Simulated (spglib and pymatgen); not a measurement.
```yaml
crystal:
  lattice:
    - [5.37674, 0.00000, 0.00000]
    - [-2.68837, 4.65639, 0.00000]
    - [0.00000, 0.00000, 8.46841]
  atoms:
    - { symbol: Lu, position: [0.66667, 0.33333, 0.94259] }
    - { symbol: Lu, position: [0.33333, 0.66667, 0.05741] }
    - { symbol: Lu, position: [0.33333, 0.66667, 0.44259] }
    - { symbol: Lu, position: [0.66667, 0.33333, 0.55741] }
    - { symbol: Al, position: [0.83657, 0.67314, 0.25000] }
    - { symbol: Al, position: [0.16343, 0.32686, 0.75000] }
    - { symbol: Al, position: [0.16343, 0.83657, 0.75000] }
    - { symbol: Al, position: [0.83657, 0.16343, 0.25000] }
    - { symbol: Al, position: [0.32686, 0.16343, 0.25000] }
    - { symbol: Al, position: [0.67314, 0.83657, 0.75000] }
    - { symbol: Co, position: [0.00000, 0.00000, 0.00000] }
    - { symbol: Co, position: [0.00000, 0.00000, 0.50000] }
```

Problem. Give the reciprocal lattice vectors (with 2π) and the volume of the Brillouin zone.

Solution. rows in 1/Å:
```
1.1686  0.6747  0.0000
0.0000  1.3494  0.0000
0.0000  0.0000  0.7420
```

Zone volume 1.170 Å⁻³.

Problem. Reduce the Γ-centred 12×12×4 Monkhorst–Pack mesh by symmetry and time reversal: how many points are left?

Solution. 57 of 576.

Problem. Give a standard band path and its points in this reciprocal basis.

Solution. One answer among several that fit: the path of Hinuma et al. (seekpath, lattice type hP2): Γ–M, M–K, K–Γ, Γ–A, A–L, L–H, H–A, L–M, H–K.

```
point      k1      k2      k3
-----  ------  ------  ------
Γ      0.0000  0.0000  0.0000
M      0.5000  0.0000  0.0000
K      0.3333  0.3333  0.0000
A      0.0000  0.0000  0.5000
L      0.5000  0.0000  0.5000
H      0.3333  0.3333  0.5000
```

Coordinates from mp-16490 of the Materials Project (computed, not measured). By spglib and pymatgen, symprec 0.01 Å.
